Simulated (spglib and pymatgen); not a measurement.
The cell below is in an arbitrary setting: basis, origin, orientation and order of atoms are not standard.

```
CELL_PARAMETERS angstrom
      0.97508     3.76943    -1.31731
      8.31783    -1.83181    -5.49733
    -18.24449     2.79343     7.31374
ATOMIC_POSITIONS crystal
  Al 0.71587 0.61533 0.88328
  Al 0.21587 0.61533 0.38328
  Al 0.58355 0.61533 0.75096
  Al 0.08355 0.61533 0.25096
  Co 0.64971 0.61533 0.31712
  Er 0.46502 0.61533 0.13243
  Er 0.83440 0.61533 0.50181
  Ge 0.98533 0.61533 0.65274
  Ge 0.31409 0.61533 0.98150
```

Task: Determine the space group and list the independent atoms.

Result: Tetragonal, point group 4/mmm, Pearson symbol tI18; the primitive cell holds 9 atoms. Sites, in one of the equivalent choices of origin:

Space group I4/mmm (No. 139); a = b = 4.1103 Å, c = 19.4232 Å, α = β = γ = 90.00°

```
atom  site  symmetry       x       y       z
----  ----  --------  ------  ------  ------
Er      4e       4mm  0.0000  0.0000  0.1847
Al      8g      2mm.  0.0000  0.5000  0.0662
Co      2a     4/mmm  0.0000  0.0000  0.0000
Ge      4e       4mm  0.0000  0.0000  0.3356
```

Coordinates from mp-1205974 of the Materials Project (computed, not measured). Worked out with spglib and pymatgen to 0.01 Å.
